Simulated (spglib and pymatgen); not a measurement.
```cif
data_O40P8Re8
_chemical_formula_sum 'Re8 P8 O40'
_space_group_name_H-M_alt 'C2/c'
_space_group_IT_number 15
_space_group_name_Hall '-C 2yc'
_cell_length_a 12.24618
_cell_length_b 12.80188
_cell_length_c 5.27819
_cell_angle_alpha 90.000
_cell_angle_beta 90.125
_cell_angle_gamma 90.000
loop_
_space_group_symop_operation_xyz
  'x, y, z'
  '-x, -y, -z'
  '-x, y, -z+1/2'
  'x, -y, z+1/2'
  'x+1/2, y+1/2, z'
  '-x+1/2, -y+1/2, -z'
  '-x+1/2, y+1/2, -z+1/2'
  'x+1/2, -y+1/2, z+1/2'
loop_
_atom_site_label
_atom_site_type_symbol
_atom_site_symmetry_multiplicity
_atom_site_Wyckoff_symbol
_atom_site_fract_x
_atom_site_fract_y
_atom_site_fract_z
_atom_site_occupancy
Re1 Re 8 f 0.14960 0.09700 0.74900 1
P1 P 8 f 0.11900 0.27220 0.26600 1
O1 O 8 f 0.13170 0.19440 0.05610 1
O2 O 4 e 0.00000 0.32120 0.25000 1
O3 O 8 f 0.19120 0.36760 0.23340 1
O4 O 8 f 0.13100 0.22610 0.52850 1
O5 O 4 e 0.00000 0.07970 0.75000 1
O6 O 8 f 0.16780 0.01250 0.47540 1
```

Question: How many optical modes are there at Γ, of which symmetry, and which show in IR and Raman spectra?

Answer: Point group 2/m, 28 atoms in the primitive cell, 84 modes. Γ = 20Ag + 22Bg + 20Au + 22Bu. Acoustic: Au + 2Bu. IR active: 19Au + 20Bu. Raman active: 20Ag + 22Bg. Silent: none. (Labels as in phonopy's character tables, standard setting.)

Question: Which tensor components does the point group allow?

Answer: 
```
Quantity                                                                                                     Value
------------------------  ----------------------------------------------------------------------------------------
Point group                                                                                                    2/m
Centre of inversion                                                                                            yes
Chiral (Sohncke) group                                                                                          no
Spontaneous polarisation                                                                                 forbidden
Dielectric tensor                                                       4 independent; non-zero ε11, ε22, ε33, ε13
Piezoelectric tensor                                                                                      all zero
Elastic tensor            13 independent; non-zero C11, C12, C13, C15, C22, C23, C25, C33, C35, C44, C46, C55, C66
```

(Cartesian frame: b along y, a along x; Voigt indices.)

Structure: Materials Project mp-867296, relaxed with DFT. By spglib and pymatgen, symprec 0.01 Å.
